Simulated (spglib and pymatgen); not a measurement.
```
Nd2Ni2Sn
1.0
   -2.17566     2.85489     4.28411
    2.17566    -2.85489     4.28411
    2.17566     2.85489    -4.28411
Nd Ni Sn
2 2 1
Direct
  0.29727   0.79727   0.50000
  0.70273   0.20273   0.50000
  0.71062   0.50000   0.21062
  0.28938   0.50000   0.78938
  0.00000   0.00000   0.00000
```

Question: What is the symmetry of this crystal? Give space group, standard cell and sites.

Answer: Orthorhombic, point group mmm, Pearson symbol oI10; the primitive cell holds 5 atoms. Sites, in one of the equivalent choices of origin:

Space group Immm (No. 71); a = 4.3513 Å, b = 5.7098 Å, c = 8.5682 Å, α = β = γ = 90.00°

```csv
atom,site,symmetry,x,y,z
Nd,4j,mm2,0.0000,0.5000,0.2027
Ni,4h,m2m,0.0000,0.2106,0.5000
Sn,2a,mmm,0.0000,0.0000,0.0000
```

Structure: Materials Project mp-1207129, relaxed with DFT. (spglib and pymatgen; tolerance 0.01 Å.)
